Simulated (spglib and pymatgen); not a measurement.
A powder of Zr$_{6}$Zn$_{16}$Cu$_{7}$ is cubic.

Simulated powder pattern, Cu Kα, λ = 1.54184 Å (kinematic, ideal powder, no thermal factors, no anomalous dispersion; the 18 strongest lines at most, above 1 %, up to 2θ = 90°):

| 2θ (°) | I/Imax (%) |
|---|---|
| 32.02 | 8.9 |
| 36.11 | 23 |
| 38.39 | 78 |
| 41.94 | 100 |
| 43.96 | 20 |
| 44.62 | 17 |
| 49.02 | 5.0 |
| 49.63 | 11 |
| 58.15 | 7.5 |
| 60.81 | 6.5 |
| 64.94 | 19 |
| 66.45 | 10 |
| 70.39 | 10 |
| 70.88 | 8.0 |
| 76.62 | 11 |
| 78.03 | 20 |
| 81.75 | 6.5 |
| 82.22 | 7.9 |

Task: What lattice and cell parameters give these lines?

Result: Centring F, a = 12.185 Å, b = 12.185 Å, c = 12.185 Å, α = 90.00°, β = 90.00°, γ = 90.00°. Lines: 32.02° (331), 36.11° (422), 38.39° (511)+(333), 41.94° (440), 43.96° (531), 44.62° (600)+(442), 49.02° (533), 49.63° (622), 58.15° (731)+(553), 60.81° (800), 64.94° (660)+(822), 66.45° (555)+(751), 70.39° (753)+(911), 70.88° (842), 76.62° (844), 78.03° (933)+(771), 81.75° (773)+(951), 82.22° (666)+(10 2 2). The structure behind the pattern has space group Fm-3m (No. 225); the lines alone need not fix it.

Coordinates from mp-1194230 of the Materials Project (computed, not measured). Worked out with spglib and pymatgen to 0.01 Å.
